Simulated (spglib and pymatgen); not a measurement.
**Ta₃Au in Pm-3n**

Space group Pm-3n (No. 223); a = 5.2150 Å, b = 5.2150 Å, c = 5.2150 Å, α = 90.00°, β = 90.00°, γ = 90.00°

```json
[
 {"atom": "Ta", "site": "6c", "symmetry": "-4m.2", "x": "0.0000", "y": "0.5000", "z": "0.2500"},
 {"atom": "Au", "site": "2a", "symmetry": "m-3.", "x": "0.0000", "y": "0.0000", "z": "0.0000"}
]
```

All Au atoms are moved by 0.15 Å along [010], the rest is kept.

What space group results, and how do the sites split?

Tetragonal, point group 4mm (order 8, from 48), Pearson symbol tP8. Sites in one of the equivalent settings:

Space group P4₂mc (No. 105); a = b = c = 5.2150 Å, α = β = γ = 90.00°

| atom | site | symmetry | x | y | z |
|---|---|---|---|---|---|
| Ta | 2a | 2mm. | 0.0000 | 0.0000 | 0.2500 |
| Ta | 4e | .m. | 0.2500 | 0.5000 | 0.5000 |
| Au | 2c | 2mm. | 0.0000 | 0.5000 | 0.0288 |

Structure: Materials Project mp-569249, relaxed with DFT. (spglib and pymatgen; tolerance 0.01 Å.)
